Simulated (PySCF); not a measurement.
Zr(OH)4 (H4O4Zr), SMILES [OH][Zr]([OH])([OH])[OH], multiplicity 1. Heavy atoms are numbered as in [Zr:1]([OH:2])([OH:4])([OH:6])[OH:8]. Hydrogens are named by the atom that carries them.

Coordinates come from a r2SCAN-D4/def2-SVP optimisation. The spin state was assumed, not searched. The isomer is the one that the SMILES or the coordinates give; other isomers of the formula were not compared. The def2 effective core potentials stand for the cores of Zr; spin–orbit coupling is left out. One conformer was computed; it need not be the lowest.

The numbers are results of PBE/def2-TZVP in PySCF, not measurements.

ESP charges are fitted to the potential on shells at 1.4 to 2.0 van der Waals radii. Atomic charges (e), one atom of each kind:

| atom | ESP fit | Löwdin | Mulliken |
|---|---|---|---|
| Zr1 | 1.98 | 0.57 | 1.62 |
| O2 (OH) | -1.00 | -0.30 | -0.71 |
| H on O2 | 0.51 | 0.16 | 0.31 |
